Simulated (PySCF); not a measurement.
Gas-phase reaction: Na2Cl2 → 2 NaCl

Energies from PySCF (xtb for GFN2), thermal terms from the rigid-rotor harmonic-oscillator model, ideal gas at 1 bar. 'Table' is the NASA 1993 thermochemical table (part measured, part estimated). † marks an energy on the PBE0/def2-TZVP geometry and frequencies; other levels use their own. CCSD(T) freezes the core. 6-31G* has spherical d functions here. All species are closed-shell singlets. For Na the outer core is correlated in a valence basis, which is rough. CCSD(T) isn't extrapolated to the basis-set limit; its ΔH°(298 K) is 235.7 kJ in def2-SVP and 205.7 kJ in def2-TZVPP. The harmonic model lacks anharmonicity and excited electronic states, which grow with temperature; levels with a mode under 35 cm⁻¹ are left out. Soft modes under 120 cm⁻¹ make the harmonic entropy rough for Na2Cl2. The table's entry may be an old estimate for Na2Cl2 (not checked at source).

```csv
level,"ΔH°(298 K), kJ",minus table,"ΔG°(1000 K), kJ"
table,203.2,-,72.8
CCSD(T)/def2-TZVPP†,205.7,2.5,79.3
GFN2-xTB,159.1,-44.1,40.3
HF/6-31G*,201.7,-1.5,75.2
PBE/def2-SVP,221.5,18.3,94.4
PBE/def2-TZVP†,195.2,-8.0,68.7
PBE0/def2-TZVP,199.1,-4.1,72.6
r2SCAN/def2-TZVP†,203.3,0.1,76.9
ωB97M-V/def2-TZVP†,203.3,0.1,76.8
```
